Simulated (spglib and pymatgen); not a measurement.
CsS₃ structure problem

```cif
data_Cs4S12
_chemical_formula_sum 'Cs4 S12'
_space_group_name_H-M_alt 'P-1'
_space_group_IT_number 2
_space_group_name_Hall '-P 1'
_cell_length_a 4.74673
_cell_length_b 9.31531
_cell_length_c 11.65160
_cell_angle_alpha 84.935
_cell_angle_beta 84.692
_cell_angle_gamma 89.600
loop_
_space_group_symop_operation_xyz
  'x, y, z'
  '-x, -y, -z'
loop_
_atom_site_label
_atom_site_type_symbol
_atom_site_symmetry_multiplicity
_atom_site_Wyckoff_symbol
_atom_site_fract_x
_atom_site_fract_y
_atom_site_fract_z
_atom_site_occupancy
Cs1 Cs 2 i 0.04439 0.32673 0.90398 1
Cs2 Cs 2 i 0.10693 0.69200 0.61243 1
S1 S 2 i 0.46429 0.34753 0.14822 1
S2 S 2 i 0.42274 0.61185 0.32956 1
S3 S 2 i 0.48575 0.14014 0.10331 1
S4 S 2 i 0.20241 0.01362 0.21004 1
S5 S 2 i 0.64276 0.03562 0.62916 1
S6 S 2 i 0.36880 0.20940 0.63628 1
```

**Question.** Which lines does a powder of this crystal give with Fe Kα radiation (λ = 1.93735 Å)?

**Answer.** Simulated powder pattern, Fe Kα, λ = 1.93735 Å (kinematic, ideal powder, no thermal factors, no anomalous dispersion; the 30 strongest lines at most, above 1 %, up to 2θ = 90°):

```json
[
 {"2θ (°)": "11.98", "d (Å)": "9.279", "I/Imax (%)": "20", "hkl": "(010)"},
 {"2θ (°)": "23.65", "d (Å)": "4.726", "I/Imax (%)": "14", "hkl": "(100)"},
 {"2θ (°)": "23.68", "d (Å)": "4.722", "I/Imax (%)": "38", "hkl": "(0 -1 2)"},
 {"2θ (°)": "24.10", "d (Å)": "4.639", "I/Imax (%)": "38", "hkl": "(020)"},
 {"2θ (°)": "26.58", "d (Å)": "4.214", "I/Imax (%)": "18", "hkl": "(1 -1 0)"},
 {"2θ (°)": "27.19", "d (Å)": "4.120", "I/Imax (%)": "34", "hkl": "(111)"},
 {"2θ (°)": "28.72", "d (Å)": "3.906", "I/Imax (%)": "19", "hkl": "(-1 1 1)"},
 {"2θ (°)": "29.67", "d (Å)": "3.784", "I/Imax (%)": "73", "hkl": "(022)"},
 {"2θ (°)": "31.05", "d (Å)": "3.619", "I/Imax (%)": "57", "hkl": "(112)"},
 {"2θ (°)": "32.10", "d (Å)": "3.503", "I/Imax (%)": "15", "hkl": "(-1 0 2)"},
 {"2θ (°)": "32.37", "d (Å)": "3.475", "I/Imax (%)": "100", "hkl": "(1 -1 2)"},
 {"2θ (°)": "33.74", "d (Å)": "3.338", "I/Imax (%)": "38", "hkl": "(-1 1 2)"},
 {"2θ (°)": "34.04", "d (Å)": "3.309", "I/Imax (%)": "20", "hkl": "(120)"},
 {"2θ (°)": "35.01", "d (Å)": "3.220", "I/Imax (%)": "88", "hkl": "(1 1 -2)"},
 {"2θ (°)": "35.40", "d (Å)": "3.186", "I/Imax (%)": "18", "hkl": "(1 -2 1)"},
 {"2θ (°)": "36.50", "d (Å)": "3.093", "I/Imax (%)": "56", "hkl": "(030)"},
 {"2θ (°)": "36.67", "d (Å)": "3.079", "I/Imax (%)": "28", "hkl": "(1 2 -1)"},
 {"2θ (°)": "39.18", "d (Å)": "2.889", "I/Imax (%)": "59", "hkl": "(004)"},
 {"2θ (°)": "39.36", "d (Å)": "2.876", "I/Imax (%)": "17", "hkl": "(1 -2 2)"},
 {"2θ (°)": "39.43", "d (Å)": "2.872", "I/Imax (%)": "46", "hkl": "(-1 2 2)"},
 {"2θ (°)": "40.03", "d (Å)": "2.830", "I/Imax (%)": "24", "hkl": "(014)"},
 {"2θ (°)": "42.30", "d (Å)": "2.685", "I/Imax (%)": "18", "hkl": "(123)"},
 {"2θ (°)": "43.94", "d (Å)": "2.589", "I/Imax (%)": "15", "hkl": "(1 -3 0)"},
 {"2θ (°)": "43.99", "d (Å)": "2.587", "I/Imax (%)": "16", "hkl": "(130)"},
 {"2θ (°)": "48.44", "d (Å)": "2.361", "I/Imax (%)": "30", "hkl": "(0 -2 4)"},
 {"2θ (°)": "48.50", "d (Å)": "2.358", "I/Imax (%)": "17", "hkl": "(201)"},
 {"2θ (°)": "55.22", "d (Å)": "2.090", "I/Imax (%)": "14", "hkl": "(0 -4 2)"},
 {"2θ (°)": "60.04", "d (Å)": "1.936", "I/Imax (%)": "19", "hkl": "(1 -4 2)+(-2 0 3)"},
 {"2θ (°)": "61.64", "d (Å)": "1.891", "I/Imax (%)": "13", "hkl": "(231)"},
 {"2θ (°)": "70.63", "d (Å)": "1.676", "I/Imax (%)": "14", "hkl": "(1 1 -6)+(-2 3 3)"}
]
```

Structure: Materials Project mp-1188913, relaxed with DFT. Analysis: spglib and pymatgen, 0.01 Å.
